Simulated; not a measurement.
Checking a run of the unnamed code on Co (P6_3/mmc, 4 atoms in the cell). The aim is a self-consistent single point with DFT, PBE, plane waves, PAW files.

The input file:

Input for the unnamed code:
```yaml
crystal:
  lattice:
    - [2.508854, 0.000000, 0.000000]
    - [-1.254427, 2.172731, 0.000000]
    - [0.000000, 0.000000, 8.213598]
  atoms:
    - { symbol: Co, position: [0.000000, 0.000000, 0.000000], spin: 3.0 }
    - { symbol: Co, position: [0.000000, 0.000000, 0.500000], spin: 3.0 }
    - { symbol: Co, position: [0.333333, 0.666667, 0.250000], spin: 3.0 }
    - { symbol: Co, position: [0.666667, 0.333333, 0.750000], spin: 3.0 }
basis:
  ecutwfc: 145.0
kpoints:
  mp_grid: { grid: [10, 10, 3] }
hamiltonian:
  xc: pbe
  pseudopotentials: { paw: { folder: ./paw }, kind: paw }
magnetization:
  spin_polarized: true
scf:
  occupations: { method: gaussian, width: 0.1 }
output:
  forces: true
  eigenvalues: true
  stress: true
```

Log, with long lists cut:

```
   [... lines left out ...]
WARN dft: RAYON_NUM_THREADS=1 ignored (pool sized by the plan → 1); use --threads N
Pseudopotentials: kind: paw
Pseudopotential: Co, paw, valence charge 17
Crystal: 4 atoms, lattice volume = 44.773 Å³
Basis set: ecut = 145 eV, 191 PW (Γ), exchange–correlation on 20×20×72 points (8 copies of the dense FFT grid, shifted against one another)
Bands: 48, of which v1, the nominal top of the filled ones, is band 34 counted from 1 (33 counted from 0)
Symmetry: 24 space group operations
Space group: P63/mmc (ITA 194), of the structure as read, at distance tolerance 3.6e-5 Å
Magnetic group: BNS 194.263 (UNI 1493), of the structure as read, at distance tolerance 3.6e-5 Å
k-points: 28 of 300
Initial density: superposition of atomic densities (chi_scale 0.1, normalization cell)
Starting moments: Σ|m| = 12 μB on 4 of 4 sites
Initial wavefunctions: pseudopotential atomic-orbital guess
Eigensolver: davidson
Functional: x = pbe(κ = 0.804, μ = 0.2195149727645171), c = pbe(β = 0.06672455060314922)
SCF iter   1: F=—  HF=-20357.927023 eV  |F-HF|=—  |Δ(HF+E_count)|=         —  Δρ=8.48e-1 (↑8.48e-1 ↓1.84e-1)  dr2=2.06e2  dr2_m=6.03e1  M=0.520 μB ∫|m|=0.686 μB  β_m=0.30  ethr=3.10e-3  ⟨swp⟩=1.3  Hψ=10009  notcnv=0  defer=4
Mixer restart at iter 1: flushing history
all-band conjugate gradients solve this SCF's bands
preconditioner: auto → Kerker (q_TF=auto, 2.925 Å⁻¹)
   [... lines left out ...]
SCF iter  11: F=—  HF=-20236.160729 eV  |F-HF|=—  |Δ(HF+E_count)|=   1.46e-7  Δρ=6.36e-6 (↑5.81e-6 ↓6.36e-6)  dr2=4.76e-8  dr2_m=8.25e-11  M=-0.000 μB ∫|m|=0.000 μB  β_m=1.00  ethr=7.19e-10  ⟨swp⟩=1.8  Hψ=3187  notcnv=0  defer=295
SCF iter  12: F=-20236.160729 eV  HF=-20236.160729 eV  |F-HF|=8.07e-9  |Δ(HF+E_count)|=   6.78e-9  Δρ=2.36e-6 (↑2.36e-6 ↓2.30e-6)  dr2=1.08e-8  dr2_m=1.56e-11  M=-0.000 μB ∫|m|=0.000 μB  ethr=7.01e-11  ⟨swp⟩=5.9  Hψ=8942  notcnv=0
SCF 1 converged in 12 iterations: F = -20236.160729 eV  dr2 = 1.08e-8
WARN: the starting moments were not kept: the SCF closed with an absolute magnetisation of 2.0e-6 μB, where they sum to 12 μB in size (4 sites) …
   [... lines left out ...]
Absolute magnetization: 0.0000 μB (∫|ρ↑−ρ↓|, with the PAW one-centre terms)
Free energy (F): -20236.160729 eV
Fermi energy:    17.055921 eV
   [... lines left out ...]
   [... zero for the other atoms too ...]
--- Stress (GPa, compression-positive) ---
       97.158322       0.000000      -0.000000
       -0.000000      97.158322       0.000000
       -0.000000       0.000000     121.105303
  P = ⅓ Tr σ = 105.1406 GPa (1051.406 kbar)
  The stress holds the Pulay correction. Without it, at fixed plane waves, as pw.x and ABINIT print it: P = -3070.3749 GPa
```

Task: Can these results be used? Check the input.

Result: The run is not sound. The fault is a basis or grid far too coarse for these potentials. The error of an incomplete plane-wave basis or grid does not cancel at such settings. To fix it, restore the cutoff that the potentials need and check convergence. The run converged in 12 iterations without an error; against the sound input the free energy rises by 67.1 eV/atom, the pressure goes from -5.16 to 105.1 GPa and the size of the net moment goes from 1.68 to 0.00 μB/atom. At a fixed set of plane waves, without the program's Pulay estimate, the pressure is -3070.37 GPa against -5.33 GPa.

An input that runs soundly differs in these lines (not the only fix; some lines may just follow from the change or write a value another way):
```diff
-basis:
-  ecutwfc: 145.0
-  occupations: { method: gaussian, width: 0.1 }
+  occupations: { method: gaussian, width: 0.1 eV }
```

With that input, the run converged in 13 iterations: free energy E − TS (on the zero of these files) -20504.6171 eV; Fermi level (on the code's own zero) 18.08 eV; pressure -5.16 GPa; size of the cell's spin moment 6.72 μB (DFT, PBE, plane waves, PAW files).

On the sound input: the starting cell comes from a database of computed structures (which also holds hypothetical and non-ambient phases and stackings), without a prior relaxation at this level. Its lattice was rescaled by a random factor within 2.5 % of one. The magnetic order is the one reached from the typed start; others were not searched systematically. With a pressure of about -5 GPa the cell is away from its equilibrium volume at this level. The unnamed code's pressure includes its estimate of the finite-basis (Pulay) stress.
